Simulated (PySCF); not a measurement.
Level of theory: r2SCAN-D4/def2-TZVP (PySCF). Gas-phase values, no solvent. One relaxed conformer stands for a flexible species; it need not be the lowest. Delta-SCF ions had no search for a lower state. Excitations are Tamm–Dancoff values on a coarser integration grid. The basis has no diffuse functions, so Rydberg states are missing or too high.

Reference species (SMILES): `OC=C=O` (neutral, multiplicity 1).

HOMO–LUMO gap: 3.24 eV
vertical ionisation energy (Delta-SCF): 9.13 eV
S1 excitation (TDA): 3.29 eV
S1–T1 gap (TDA): 0.59 eV

Changed species: `O=CC=O` (O–C–C–O torsion 180°).

Problem. Give the shifts of the HOMO–LUMO gap, vertical ionisation energy (Delta-SCF), S1 excitation (TDA) and S1–T1 gap (TDA).

Solution. the HOMO–LUMO gap drops by 0.84 eV, to 2.40 eV; the vertical ionisation energy (Delta-SCF) goes up by 0.94 eV, to 10.07 eV; the S1 excitation (TDA) decreases by 0.76 eV, to 2.53 eV; the S1–T1 gap (TDA) increases by 0.08 eV, to 0.67 eV.
